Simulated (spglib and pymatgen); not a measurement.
An unreduced description of a crystal follows.

```
Sc2(Ni7B2)3
1.0
    5.23340    -5.23340     0.00000
    5.23340     0.00000     5.23340
    0.00000    -5.23340     5.23340
B Ni Sc
6 21 2
Direct
  0.26855   0.68762   0.85315
  0.72727   0.68762   0.85315
  0.72727   0.22890   0.31187
  0.26855   0.22890   0.31187
  0.72727   0.22890   0.85315
  0.26855   0.68762   0.31187
  0.61248   0.57283   0.73880
  0.99791   0.95826   0.24439
  0.99791   0.95826   0.92063
  0.65979   0.95826   0.92063
  0.38334   0.34369   0.96794
  0.61248   0.11455   0.19708
  0.38334   0.34369   0.42622
  0.99791   0.29638   0.24439
  0.15420   0.57283   0.19708
  0.33603   0.62014   0.58251
  0.99791   0.62014   0.58251
  0.65979   0.95826   0.58251
  0.65979   0.29638   0.58251
  0.99791   0.29638   0.58251
  0.61248   0.57283   0.19708
  0.38334   0.80197   0.96794
  0.33603   0.95826   0.24439
  0.84162   0.34369   0.96794
  0.99791   0.62014   0.92063
  0.99791   0.95826   0.58251
  0.33603   0.95826   0.58251
  0.24791   0.20826   0.83251
  0.74791   0.70826   0.33251
```

Q: Reduce this cell to its standard setting and name the space group.

A: Cubic, point group m-3m, Pearson symbol cF116; the primitive cell holds 29 atoms. Sites, in one of the equivalent choices of origin:

Space group Fm-3m (No. 225); a = b = c = 10.4668 Å, α = β = γ = 90.00°

| atom | site | symmetry | x | y | z |
|---|---|---|---|---|---|
| Sc | 8c | -43m | 0.2500 | 0.2500 | 0.2500 |
| Ni | 4b | m-3m | 0.5000 | 0.5000 | 0.5000 |
| Ni | 32f | .3m | 0.1146 | 0.1146 | 0.1146 |
| Ni | 48i | m.m2 | 0.1691 | 0.1691 | 0.5000 |
| B | 24e | 4m.m | 0.0000 | 0.0000 | 0.2294 |

The structure is the DFT-relaxed one (GGA, GGA+U or r2SCAN) of Materials Project entry mp-647205. Analysis: spglib and pymatgen, 0.01 Å.
